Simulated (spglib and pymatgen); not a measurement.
**NaFe2(MoO4)3: one structure**

NaFe2(MoO4)3: triclinic, a = 7.0653 Å, b = 7.0670 Å, c = 11.3554 Å, α = 80.05°, β = 84.03°, γ = 80.89°.

Problem. Give the spacings of the planes (223) and (2 -1 -1) and the angle between them.

Solution. d(223) = 2.368 Å, d(2 -1 -1) = 2.843 Å, angle between normals 83.5°; both lie in the zone [1 8 -6].

Problem. Compute d for (0 -1 1) and (2 -1 -1) and their interplanar angle.

Solution. d(0 -1 1) = 5.483 Å, d(2 -1 -1) = 2.843 Å, angle between normals 74.7°; both lie in the zone [111].

Problem. Give the spacings of the planes (1 -2 2) and (1 1 -1) and the angle between them.

Solution. d(1 -2 2) = 2.487 Å, d(1 1 -1) = 4.473 Å, angle between normals 119.2°; both lie in the zone [011].

The structure is the DFT-relaxed one (GGA, GGA+U or r2SCAN) of Materials Project entry mp-555752. Analysis: spglib and pymatgen, 0.01 Å.
